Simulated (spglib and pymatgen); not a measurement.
The cell below is in an arbitrary setting: basis, origin, orientation and order of atoms are not standard.

```xyz
6
Lattice="4.4713 0.0000 0.0000 4.4713 4.4713 2.9952 0.0000 0.0000 2.9952" Properties=species:S:1:pos:R:3 pbc="T T T"
Cr     8.3316     3.9835     2.7157
Cr     6.0960     1.7478     1.2873
O      4.7622     3.0816     4.2370
O      5.1940     0.8459     2.7611
O      2.9584     0.4140     1.2419
O      6.9979     2.6497     2.7611
```

Task: Find the space group, the conventional cell and the occupied Wyckoff positions.

Result: Tetragonal, point group -42m, Pearson symbol tP6; the primitive cell holds 6 atoms. Sites, in one of the equivalent choices of origin:

Space group P-42₁m (No. 113); a = b = 4.4713 Å, c = 2.9952 Å, α = β = γ = 90.00°

```json
[
 {"atom": "Cr", "site": "2c", "symmetry": "2.mm", "x": "0.0000", "y": "0.5000", "z": "0.2384"},
 {"atom": "O", "site": "4e", "symmetry": "..m", "x": "0.7017", "y": "0.2017", "z": "0.2536"}
]
```

Structure: Materials Project mp-1281333, relaxed with DFT. By spglib and pymatgen, symprec 0.01 Å.
